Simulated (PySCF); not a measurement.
# One reaction down a group: B, Al, In

The same gas-phase reaction for B, Al, In:
- 3 BH2Cl + NH3 → BCl3.NH3 + 2 BH3
- 3 AlH2Cl + NH3 → AlCl3.NH3 + 2 AlH3
- 3 InH2Cl + NH3 → InCl3.NH3 + 2 InH3

Computed with PySCF and rigid-rotor harmonic-oscillator thermochemistry at 1 bar. † marks an energy on the PBE0/def2-TZVP geometry and frequencies. MP2 freezes the core. All species are closed-shell singlets. In: scalar-relativistic def2 core potential, no spin-orbit coupling. Adducts (BCl3.NH3, AlCl3.NH3, InCl3.NH3) have no counterpoise correction, and HF, PBE, BLYP, B3LYP and PBE0 lack dispersion. BH2Cl, BCl3.NH3, AlH2Cl, AlH3, InH2Cl, InCl3.NH3, InH3: computed as isolated molecules; such fragments, hydroxides, amides, oligomers or adducts are transient or little studied in the gas. MP2 isn't extrapolated to the basis-set limit. The harmonic model lacks anharmonicity and excited electronic states, which grow with temperature; levels with a mode under 35 cm⁻¹ are left out. Internal rotation in BCl3.NH3 is treated as a harmonic vibration of one conformer, which makes the entropy rough. Soft modes under 120 cm⁻¹ make the harmonic entropy rough for AlCl3.NH3, InCl3.NH3.

ΔH°(298 K) in kJ, by level:

```tsv
level	B	Al	In
ωB97M-V/def2-TZVP†	-69.3	-134.2	-73.2
MP2/def2-TZVPP†	-74.7	-136.2	-76.4
LDA/def2-TZVP†	-92.9	-150.0	-79.0
r2SCAN/def2-TZVP†	-61.8	-133.8	-64.5
M06-2X/def2-TZVP†	-70.2	-136.5	-73.6
HF/def2-TZVP†	-33.4	-118.2	-61.0
```

At ωB97M-V/def2-TZVP†, ΔH° is not monotonic: it is lowest for Al and highest for B, over a range of 64.9 kJ; the steps are -64.9, +61.0 kJ. 5 of the 6 levels shown give the same order; LDA/def2-TZVP† orders the members differently. The levels scatter most for B (59.5 kJ between the highest and the lowest) and least for In (18.0 kJ). ΔS°(298 K) runs from -187.9 to -154.4 J/K, so TΔS° at 298 K spreads over 10.0 kJ among the members, against 64.9 kJ for ΔH°.

Free energies at ωB97M-V/def2-TZVP†:

| member | ΔS°(298 K), J/K | ΔG°(298 K), kJ | ΔG°(1000 K), kJ | ΔG° changes sign |
|---|---|---|---|---|
| B | -187.9 | -13 | 112 | 298.15 to 400 K |
| Al | -165.2 | -85 | 25 | 800 to 1000 K |
| In | -154.4 | -27 | 75 | 400 to 500 K |

The NASA 1993 table holds none of these reactions whole; the comparison is among the levels.
